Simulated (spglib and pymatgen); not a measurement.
Simulated powder pattern, Cu Kα1, λ = 1.54056 Å (kinematic, ideal powder, no thermal factors, no anomalous dispersion; the 14 strongest lines at most, above 1 %, up to 2θ = 90°):

```
2θ (°)  I/Imax (%)
------  ----------
20.96           18
22.35           27
30.83           44
31.16           51
37.29           56
42.66           34
43.16           80
43.66           17
43.91          100
45.62           43
60.33           27
64.23           20
70.76           23
72.39           16
```

### Question
Which structure gives this pattern?
(A) Tm3AlN, Pm-3m (No. 221), a = b = c = 4.6574 Å, α = β = γ = 90.00°
(B) TmAlNi4, Cmmm (No. 65), a = 4.9280 Å, b = 8.2852 Å, c = 3.9738 Å, α = β = γ = 90.00°
(C) Tm2InNi2, Cmmm (No. 65), a = 3.8457 Å, b = 14.0575 Å, c = 3.5773 Å, α = β = γ = 90.00°
(D) TmAl4Ni, Cmcm (No. 63), a = 4.0202 Å, b = 15.1702 Å, c = 6.5505 Å, α = β = γ = 90.00°

### Answer
B, TmAlNi4, Cmmm (No. 65), a = 4.9280 Å, b = 8.2852 Å, c = 3.9738 Å, α = β = γ = 90.00°

Other candidates: TmAl4Ni, DFT-relaxed, Materials Project mp-16518; Tm2InNi2, DFT-relaxed, Materials Project mp-1068283; Tm3AlN, DFT-relaxed, Materials Project mp-1018641.

The structure is the DFT-relaxed one (GGA, GGA+U or r2SCAN) of Materials Project entry mp-1216573. Analysis: spglib and pymatgen, 0.01 Å.
